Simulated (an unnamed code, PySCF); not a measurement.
dichlorodifluoromethane (CCl₂F₂), SMILES FC(F)(Cl)Cl. Atoms are numbered in the order given.

```xyz
5

F      0.0000    -1.0707     1.1212
C      0.0000     0.0000     0.3462
F      0.0000     1.0707     1.1212
Cl    -1.4560     0.0000    -0.6491
Cl     1.4560     0.0000    -0.6491
```
Charge 0, spin multiplicity 1.

Geometry: PBE0-D3(BJ)/def2-SVP.

Two levels are set side by side: PBE-D3(BJ)/def2-SVP (PySCF) and PBE0-D3(BJ)/def2-SVP (unnamed code). Each level has its own optimised geometry; the coordinates shown are those of the second. Frequencies come from the Hessian of PySCF at each geometry. Differences are taken from unrounded values.

| quantity | PBE0-D3(BJ) |
|---|---|
| mean bond length (Å) | 1.543 |
| bond F1–C2 (Å) | 1.322 |
| bond C2–F3 (Å) | 1.322 |
| bond C2–Cl4 (Å) | 1.764 |
| bond C2–Cl5 (Å) | 1.764 |
| highest harmonic wavenumber (cm⁻¹) | 1254 |
| mean harmonic wavenumber (cm⁻¹) | 665 |
| zero-point energy (kcal/mol) | 8.56 |

What does PBE-D3(BJ) give, and how far is it from PBE0-D3(BJ)? (Estimate from the structure and the level; the computed values follow.)


| quantity | PBE-D3(BJ) | PBE-D3(BJ) minus PBE0-D3(BJ) |
|---|---|---|
| mean bond length (Å) | 1.561 | 0.018 |
| bond F1–C2 (Å) | 1.338 | 0.016 |
| bond C2–F3 (Å) | 1.338 | 0.016 |
| bond C2–Cl4 (Å) | 1.785 | 0.021 |
| bond C2–Cl5 (Å) | 1.785 | 0.021 |
| highest harmonic wavenumber (cm⁻¹) | 1177 | -77 |
| mean harmonic wavenumber (cm⁻¹) | 625 | -40 |
| zero-point energy (kcal/mol) | 8.04 | -0.52 |

GGA bonds tend to be longer and softer than those of functionals with exact exchange. Differences between two approximate levels are no errors against the true value.
